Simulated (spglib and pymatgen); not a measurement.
```cif
data_H4Mg3O5
_chemical_formula_sum 'Mg3 H4 O5'
_space_group_name_H-M_alt 'P-3m1'
_space_group_IT_number 164
_space_group_name_Hall '-P 3 2"'
_cell_length_a 3.08191
_cell_length_b 3.08191
_cell_length_c 11.91431
_cell_angle_alpha 90.000
_cell_angle_beta 90.000
_cell_angle_gamma 120.000
loop_
_atom_site_label
_atom_site_type_symbol
_atom_site_symmetry_multiplicity
_atom_site_Wyckoff_symbol
_atom_site_fract_x
_atom_site_fract_y
_atom_site_fract_z
_atom_site_occupancy
Mg1 Mg 2 d 0.66667 0.33333 0.39819 1
Mg2 Mg 1 a 0.00000 0.00000 0.00000 1
H1 H 2 d 0.33333 0.66667 0.22935 1
H2 H 2 d 0.66667 0.33333 0.16854 1
O1 O 2 d 0.66667 0.33333 0.08792 1
O2 O 2 d 0.33333 0.66667 0.31015 1
O3 O 1 b 0.00000 0.00000 0.50000 1
```

Q: What layers does a cut along (100) meet, and what is the surface unit cell?

A: Surface mesh 3.082 Å × 11.914 Å, angle 90.0°, area 36.72 Å². The stacking repeats (up to a lateral shift) every 2.669 Å. Layers (atoms within 0.1 Å grouped), per mesh:

```tsv
layer	height (Å)	atoms	gap to next (Å)
1	0.00	H2 Mg O2	0.89
2	0.89	H2 O2 Mg	0.89
3	1.78	Mg O	0.89
```

Coordinates from mp-30245 of the Materials Project (computed, not measured). By spglib and pymatgen, symprec 0.01 Å.
